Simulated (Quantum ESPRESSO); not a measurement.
Ca₄Se₃S, space group Pm-3m (No. 221):

```xyz
8
Lattice="5.8964 0.0000 0.0000 0.0000 5.8964 0.0000 0.0000 0.0000 5.8964" Properties=species:S:1:pos:R:3 pbc="T T T"
Ca     0.0000     0.0000     0.0000
S      2.9482     0.0000     0.0000
Ca     0.0000     2.9482     2.9482
Se     2.9482     2.9482     2.9482
Ca     2.9482     0.0000     2.9482
Se     0.0000     0.0000     2.9482
Ca     2.9482     2.9482     0.0000
Se     0.0000     2.9482     0.0000
```
The cell was made here from a computed Materials Project entry: one of 4 Se replaced by S, cell and atoms relaxed (PBE without dispersion, pw.x of a modified build of Quantum ESPRESSO, symmetry kept). The parent is CaSe in Fm-3m; whether this form has been observed was not checked. The swapped cell is a model, not a known phase. Stability against distortions was not tested.

```json
[
 {"site": "Ca1", "Wyckoff letter": "c", "site symmetry": "4/mmm"},
 {"site": "S", "Wyckoff letter": "b", "site symmetry": "m-3m"},
 {"site": "Ca2", "Wyckoff letter": "a", "site symmetry": "m-3m"},
 {"site": "Se", "Wyckoff letter": "d", "site symmetry": "4/mmm"}
]
```

Cores are frozen. Ca had no test against all-electron runs.

**Question.** Where does symmetry force the field gradient to vanish or to be axial, and what does PBE PAW (JTH datasets; density from pw.x of Quantum ESPRESSO, gradients reconstructed from it by a script) give?

**Answer.** 
```tsv
site	by symmetry	Vzz (a.u.)	η_Q
Ca1	axial, η = 0 (an axis of order 3 or more)	0.035	0.00
S	vanishes (cubic site)	0	–
Ca2	vanishes (cubic site)	0	–
Se	axial, η = 0 (an axis of order 3 or more)	under 0.02	–
```
